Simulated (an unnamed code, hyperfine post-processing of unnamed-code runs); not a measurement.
# LiVP3O9: working out a paramagnetic 7Li shift

A spin-polarised calculation (DFT, PBEsol+U, plane-wave PAW, default files (PAW set soft_2), collinear spin, scalar-relativistic; the unnamed code) with all V moments parallel (S = 1.5 each) puts a spin density ρ↑ − ρ↓ of 0.009628 e/Å³, counted along the moments, at one Li nucleus (3 V through links of 107° (6)). Take g = 2, spin-only moments and Θ = 0 K (a pure Curie law); γ/2π of 7Li is 16.5483 MHz/T.

**Task.** Find the contact field, the hyperfine constant and the contact shift at 320 K and 250 K, supposing that the crystal is a paramagnet with these local moments at both.

1. A spin density ρ_s carries a moment density μB ρ_s, and the contact field is B_c = (2μ₀/3) μB ρ_s. For 1 e/Å³ that is 7.769 T, so B_c = 0.0748 T.

2. With H = A S·I summed over the ions, A = γB_c/(2πS) = 16.5483 × 0.0748 / 1.5 = 0.825 MHz.

3. In a field B0 the paramagnet reaches only a fraction of saturation, M/M_sat = g μB (S + 1) B0 / [3 k_B (T − Θ)]. At 320 K this is 3.4985e-03 per tesla, or 1.64 % at 4.7 T.

4. The shift is that fraction of B_c over B0, so B0 drops out: δ = 0.0748 × 3.4985e-03 × 10⁶ = 262 ppm at 320 K.

5. At 250 K it scales by (320 − Θ)/(250 − Θ) = 1.280, to 335 ppm.

6. The sign says that the spin at the nucleus is parallel to the V moments, as where half-filled orbitals delocalise onto the site. Over this level and the 2 others of the session's ladder with the same moment and an open gap (any hybrids aside), the field runs from 0.0748 to 0.107 T. Orbital and pseudocontact parts are not included.

Wall times in the study that this comes from, which may hold more runs than are used here (unnamed code, LiVP3O9, 28 atoms), all on 4 threads of Arm Neoverse V1, shared host:

| run | level | k-mesh | cutoff | runs | wall time |
| --- | --- | --- | --- | --- | --- |
| relaxation of atoms and fields at the nuclei | PBEsol+U, spin-polarised | 4×4×2 | 420 eV | 1 | 79 s |
| SCF and fields at the nuclei | PBEsol+U, spin-polarised | 4×4×3 | 420 eV | 2 | 36 to 37 s each |
| SCF and fields at the nuclei | PBEsol, spin-polarised | 4×4×3 | 420 eV | 1 | 26 s |
| SCF and fields at the nuclei | r2SCAN, spin-polarised | 4×4×3 | 500 eV | 1 | 59 s |
| SCF and fields at the nuclei (altered settings) | PBEsol+U, spin-polarised | 4×4×3 | 420 eV | 1 | 66 s |

[Hosts, paths, dates, database ids (printed as entryN), source tags and the programs' standing remarks are cut or masked in the printed files.]
